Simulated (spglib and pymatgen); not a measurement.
Space group Cm (No. 8); a = 12.349 Å, b = 3.716 Å, c = 11.348 Å, α = 90.00°, β = 104.33°, γ = 90.00°

| atom | site | symmetry | x | y | z |
|---|---|---|---|---|---|
| Ho | 2a | m | 0.2998 | 0.0000 | 0.1852 |
| Ho | 2a | m | 0.1991 | 0.5000 | 0.8103 |
| Ho | 2a | m | 0.1111 | 0.0000 | 0.4245 |
| Sc | 2a | m | 0.3884 | 0.5000 | 0.5804 |
| Sc | 2a | m | 0.4992 | 0.5000 | 0.9972 |
| S | 2a | m | 0.4639 | 0.5000 | 0.2089 |
| S | 2a | m | 0.0335 | 0.0000 | 0.7851 |
| S | 2a | m | 0.2639 | 0.0000 | 0.6468 |
| S | 2a | m | 0.2464 | 0.5000 | 0.3575 |
| S | 2a | m | 0.1526 | 0.5000 | 0.0483 |
| S | 2a | m | 0.3455 | 0.0000 | 0.9494 |
| S | 2a | m | 0.4965 | 0.0000 | 0.5065 |

Task: Do the factor-group analysis of the Γ-point phonons.

Result: Point group m, 12 atoms in the primitive cell, 36 modes. Γ = 24A' + 12A''. Acoustic: 2A' + A''. IR active: 22A' + 11A''. Raman active: 22A' + 11A''. Silent: none. (Labels as in phonopy's character tables, standard setting.)

Task: Which tensor components does the point group allow?

Result: 
- Point group = m
- Centre of inversion = no
- Chiral (Sohncke) group = no
- Spontaneous polarisation = allowed, components x, z
- Dielectric tensor = 4 independent; non-zero ε11, ε22, ε33, ε13
- Piezoelectric tensor = 10 independent; non-zero d11, d12, d13, d15, d24, d26, d31, d32, d33, d35
- Elastic tensor = 13 independent; non-zero C11, C12, C13, C15, C22, C23, C25, C33, C35, C44, C46, C55, C66

(Cartesian frame: b along y, a along x; Voigt indices.)

Coordinates from mp-1224056 of the Materials Project (computed, not measured). (spglib and pymatgen; tolerance 0.01 Å.)
